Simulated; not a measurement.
CCl$_{2}$F$_{2}$, charge -1, doublet, at the geometry of the source list (a state made from the parent by changing its charge; the spin is typed, not shown lowest) (a gas-phase anion, which may not be bound at this level). Base run: B3LYP/6-31G*.

Geometry (Å):
```xyz
5

F     -0.0637    -0.9259    -1.0221
C     -0.0073    -0.0800     0.0041
F     -0.0946    -0.8135     1.1114
Cl    -1.3730     1.0408    -0.0747
Cl     1.5387     0.7786    -0.0187
```
Charge -1, spin multiplicity 2.
Orbitals are unrestricted.
All else is at the program's defaults.
Base energy -1158.10085 Eh.

Each row names what was changed in the base input (with any setting that the change needs).

```tsv
change	ΔE vs base (mEh)
base	0.000
final_grid = 14, 28, 59	0.000
lower_state_search = light	0.000
final_grid = 10, 20, 41	-0.001
fitting.mean_field = def2-universal-JKFIT	-0.036
point_charge = charge:1.0 position_ang:4.1712, 1.5754, 1.5624	-140.5
accuracy = high	-0.003
point_charge = charge:0.5 position_ang:0.5707, -4.564, -1.0796	-48.746
forces = on	0.000
lower_state_search = full	0.000
point_charge = charge:-1.0 position_ang:2.0404, 4.1567, -0.9384	120.8
```

A gas-phase anion may not be bound at this level; its values then depend on the basis.
